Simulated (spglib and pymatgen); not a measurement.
Space group Pnma (No. 62); a = 11.895 Å, b = 9.353 Å, c = 8.200 Å, α = β = γ = 90.00°

| atom | site | symmetry | x | y | z |
|---|---|---|---|---|---|
| Er | 8d | 1 | 0.4353 | 0.0638 | 0.1891 |
| Er | 4c | .m. | 0.2269 | 0.7500 | 0.3284 |
| Er | 4c | .m. | 0.0054 | 0.7500 | 0.0199 |
| Er | 4c | .m. | 0.2090 | 0.2500 | 0.3397 |
| Bi | 4c | .m. | 0.0279 | 0.2500 | 0.6015 |
| Bi | 8d | 1 | 0.1753 | 0.0080 | 0.0619 |

Problem. Decompose the zone-centre vibrations into irreducible representations and say which are IR or Raman active.

Solution. Point group mmm, 32 atoms in the primitive cell, 96 modes. Γ = 14Ag + 10B1g + 14B2g + 10B3g + 10Au + 14B1u + 10B2u + 14B3u. Acoustic: B1u + B2u + B3u. IR active: 13B1u + 9B2u + 13B3u. Raman active: 14Ag + 10B1g + 14B2g + 10B3g. Silent: 10Au. (Labels as in phonopy's character tables, standard setting.)

Coordinates from mp-1201625 of the Materials Project (computed, not measured). (spglib and pymatgen; tolerance 0.01 Å.)
